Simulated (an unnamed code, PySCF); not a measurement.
Complex: CH4 (SMILES C) (first 5 atoms) with C3H8O (SMILES CC(C)O); geometry from B3LYP-D3(BJ)/def2-TZVP, rigid monomers moved along the line of their centres of mass till H3···O9 is 2.98 Å.
(charge 0, multiplicity 1):
```xyz
17

C     -0.0238     0.0860     0.2567
H      0.5508     0.9970     0.4247
H     -0.0284    -0.5165     1.1637
H     -1.0466     0.3504    -0.0104
H      0.4270    -0.4768    -0.5603
C      1.2666     0.7195     4.5821
C      0.0062    -0.0974     4.8326
C     -1.2595     0.6611     4.4797
O     -0.0007    -1.2919     4.0401
H      1.2718     1.6234     5.1948
H      1.3273     1.0100     3.5319
H      2.1626     0.1449     4.8320
H     -0.0325    -0.3751     5.8949
H     -2.1362     0.0348     4.6461
H     -1.2427     0.9572     3.4294
H     -1.3511     1.5586     5.0934
H      0.8124    -1.7792     4.2113
```

Counterpoise-corrected where a basis set is named; no monomer relaxation.

Cores are frozen in the correlated methods.

Codes used: unnamed code (Gaussian basis) for Hartree–Fock, density functionals and correlated methods; PySCF for the dispersion terms.

PBE/def2-TZVPPD gives -0.55 kcal/mol for the interaction energy.

Q: Predict the shift from PBE, with its sign, for: PBE-D3(BJ)/def2-TZVPPD, r2SCAN/def2-TZVPPD, PBE0/def2-TZVPPD, wB97M-V/def2-TZVPPD, MP2/aug-cc-pVDZ.

A: PBE-D3(BJ)/def2-TZVPPD -0.75; r2SCAN/def2-TZVPPD -0.06; PBE0/def2-TZVPPD 0.07; wB97M-V/def2-TZVPPD -0.46; MP2/aug-cc-pVDZ -0.37 kcal/mol. 1 of 5 lie above PBE; the widest gap is to PBE-D3(BJ)/def2-TZVPPD.

The unnamed code is a first-principles code.
